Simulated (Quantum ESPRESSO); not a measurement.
Worked example: self-consistent single point of Zr (P6_3/mmc, 4 atoms in the cell) in Quantum ESPRESSO.

Computed with LDA (PZ), GBRV 1.5 ultrasoft (LDA) pseudopotentials (plane waves; Quantum ESPRESSO).

```
Zr
1.0
    3.18530     0.00000     0.00000
   -1.59265     2.75855     0.00000
    0.00000     0.00000    10.24871
Zr
4
Direct
  0.00000   0.00000   0.00000
  0.00000   0.00000   0.50000
  0.33333   0.66667   0.25000
  0.66667   0.33333   0.75000
```

Reference input (self-consistent single point, DFT, LDA (PZ), plane waves, GBRV 1.5 ultrasoft (LDA) pseudopotentials): ecutwfc = 40 Ry; ecutrho = 320 Ry; occupations = smearing; smearing = gauss; degauss = 0.0147 Ry; potentials = {Zr: zr_lda_v1.uspp.F.UPF}; K_POINTS = automatic 10 10 3 0 0 0; conv_thr = 1e-11 Ry; mixing_beta = 0.5. This run's input differs from it in these lines:

```diff
@@ -18,3 +18,3 @@
    smearing = 'gauss',
-   degauss = 0.0147,
+   degauss = 0.002205,
 /
@@ -32,3 +32,3 @@
 K_POINTS {automatic}
-10 10 3  0 0 0
+11 11 3  0 0 0
```

Output (repeated stretches shortened):

```
     Self-consistent Calculation

     iteration #  1     ecut=    40.00 Ry     beta= 0.50

     Threshold (ethr) on eigenvalues was too large:
     Diagonalizing with lowered threshold

     negative rho (up, down):  2.477E-01 0.000E+00

     total energy              =    -397.16140061 Ry
     estimated scf accuracy    <       0.06089165 Ry

     iteration #  2     ecut=    40.00 Ry     beta= 0.50

     negative rho (up, down):  2.487E-01 0.000E+00

     total energy              =    -397.15482792 Ry
     estimated scf accuracy    <       0.04656282 Ry

     iteration #  3     ecut=    40.00 Ry     beta= 0.50

     negative rho (up, down):  2.500E-01 0.000E+00

     total energy              =    -397.16240584 Ry
     estimated scf accuracy    <       0.07945392 Ry

   [... 9 blocks of this kind left out ...]

     iteration # 13     ecut=    40.00 Ry     beta= 0.50

     negative rho (up, down):  2.506E-01 0.000E+00

     total energy              =    -397.16938614 Ry
     estimated scf accuracy    <          7.5E-11 Ry

     iteration # 14     ecut=    40.00 Ry     beta= 0.50

     negative rho (up, down):  2.506E-01 0.000E+00
     End of self-consistent calculation

     the Fermi energy is    14.3810 ev

!    total energy              =    -397.16938614 Ry
     estimated scf accuracy    <          4.2E-12 Ry
     smearing contrib. (-TS)   =      -0.00028508 Ry
     internal energy E=F+TS    =    -397.16910107 Ry

     convergence has been achieved in  14 iterations

     negative rho (up, down):  2.506E-01 0.000E+00

     Forces acting on atoms (cartesian axes, Ry/au):

     atom    1 type  1   force =    -0.00000000   -0.00000000   -0.00000000
   [... zero for the other atoms too ...]

     Total force =     0.000000     Total SCF correction =     0.000000

     negative rho (up, down):  2.506E-01 0.000E+00
          total   stress  (Ry/bohr**3)                   (kbar)     P=      -34.23
  -0.00025639   0.00000000   0.00000000          -37.72        0.00        0.00
   0.00000000  -0.00025639   0.00000000            0.00      -37.72        0.00
   0.00000000   0.00000000  -0.00018534            0.00        0.00      -27.26

   JOB DONE.
```

The run converged in 14 iterations. Against the reference run the free energy goes up by 17.1 meV/atom and the pressure goes from -3.21 to -3.42 GPa.

The starting cell was generated: these elements placed on a structure prototype, without a prior relaxation; it need not be a known phase or ordering of this composition. Its lattice was rescaled by a random factor within 2.5 % of one. With a pressure of about -3 GPa the cell is away from its equilibrium volume at this level.

Cost on one core of a shared machine: roughly 30 s.
